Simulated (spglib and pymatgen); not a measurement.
**Cd: one structure**

The cell below is in an arbitrary setting: basis, origin, orientation and order of atoms are not standard.

```
Cd
1.0
    0.23284    -3.06071    -0.15661
   -1.40198     0.40125    -4.20276
    2.81417     3.34313    -0.83287
Cd
2
Direct
  0.19229   0.19174   0.72769
  0.19229   0.69174   0.22769
```

**Question.** Reduce this cell to its standard setting and name the space group.

**Answer.** Trigonal, point group -3m, Pearson symbol hR1; the primitive cell holds 1 atom. Sites, in one of the equivalent choices of origin:

Space group R-3m, hexagonal axes (No. 166); a = 3.2161 Å, b = 3.2161 Å, c = 7.3479 Å, α = 90.00°, β = 90.00°, γ = 120.00°

| atom | site | symmetry | x | y | z |
|---|---|---|---|---|---|
| Cd | 3a | -3m | 0.0000 | 0.0000 | 0.0000 |

The structure is the DFT-relaxed one (GGA, GGA+U or r2SCAN) of Materials Project entry mp-1183542. By spglib and pymatgen, symprec 0.01 Å.
